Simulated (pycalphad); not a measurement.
CALPHAD calculation (pycalphad, COST 507 light-alloy database (1999)), 1 atm. No gas phase is included, though pure Zn would boil below 1450 K. The database dates from 1999; later assessments differ in places, in temperatures and in the compounds included. Diffusion is slow at the low end, where real alloys seldom reach equilibrium.

Q: How does the equilibrium phase assembly of Zn-52Cu (at.%) change on cooling from 1450 K to 350 K?

A: 
```json
[
 {"T (K)": "1145.4", "phases above": "liquid", "phases below": "bcc + liquid"},
 {"T (K)": "1137.5", "phases above": "bcc + liquid", "phases below": "bcc"},
 {"T (K)": "729.8", "phases above": "bcc", "phases below": "ordered bcc (B2)"}
]
```
Changes were sought between steps of 50 K, so a narrower field can be missed.
